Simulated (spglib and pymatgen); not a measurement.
Space group C2/m (No. 12); a = 12.7693 Å, b = 7.9085 Å, c = 9.2509 Å, α = γ = 90.00°, β = 132.91°

```
atom  site  symmetry       x       y       z
----  ----  --------  ------  ------  ------
Ti      4h         2  0.5000  0.2157  0.5000
Ti      4i         m  0.2524  0.0000  0.0194
Ti      2a       2/m  0.0000  0.0000  0.0000
Te      4i         m  0.0487  0.5000  0.3234
Te      8j         1  0.2065  0.2544  0.1721
Te      4i         m  0.0344  0.0000  0.3350
```

Problem. Decompose the zone-centre vibrations into irreducible representations and say which are IR or Raman active.

Solution. Point group 2/m, 13 atoms in the primitive cell, 39 modes. Γ = 10Ag + 8Bg + 8Au + 13Bu. Acoustic: Au + 2Bu. IR active: 7Au + 11Bu. Raman active: 10Ag + 8Bg. Silent: none. (Labels as in phonopy's character tables, standard setting.)

Problem. Can this crystal be polar, piezoelectric or chiral, and how many independent tensor components has it?

Solution. 
| Item | Result |
|---|---|
| Point group | 2/m |
| Centre of inversion | yes |
| Chiral (Sohncke) group | no |
| Spontaneous polarisation | forbidden |
| Dielectric tensor | 4 independent; non-zero ε11, ε22, ε33, ε13 |
| Piezoelectric tensor | all zero |
| Elastic tensor | 13 independent; non-zero C11, C12, C13, C15, C22, C23, C25, C33, C35, C44, C46, C55, C66 |

(Cartesian frame: b along y, a along x; Voigt indices.)

The structure is the DFT-relaxed one (GGA, GGA+U or r2SCAN) of Materials Project entry mp-1208221. By spglib and pymatgen, symprec 0.01 Å.
